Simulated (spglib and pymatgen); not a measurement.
**Er₃O₂F₅ in Pnma**

Space group Pnma (No. 62); a = 5.5524 Å, b = 16.8980 Å, c = 5.2967 Å, α = β = γ = 90.00°

| atom | site | symmetry | x | y | z |
|---|---|---|---|---|---|
| Er | 8d | 1 | 0.3255 | 0.0973 | 0.0381 |
| Er | 4c | .m. | 0.2619 | 0.2500 | 0.4582 |
| O | 8d | 1 | 0.0375 | 0.1684 | 0.2028 |
| F | 4c | .m. | 0.1143 | 0.7500 | 0.3620 |
| F | 8d | 1 | 0.1163 | 0.0138 | 0.2848 |
| F | 8d | 1 | 0.1639 | 0.1262 | 0.6733 |

Question: Decompose the zone-centre vibrations into irreducible representations and say which are IR or Raman active.

Answer: Point group mmm, 40 atoms in the primitive cell, 120 modes. Γ = 16Ag + 14B1g + 16B2g + 14B3g + 14Au + 16B1u + 14B2u + 16B3u. Acoustic: B1u + B2u + B3u. IR active: 15B1u + 13B2u + 15B3u. Raman active: 16Ag + 14B1g + 16B2g + 14B3g. Silent: 14Au. (Labels as in phonopy's character tables, standard setting.)

Coordinates from mp-560114 of the Materials Project (computed, not measured). Analysis: spglib and pymatgen, 0.01 Å.
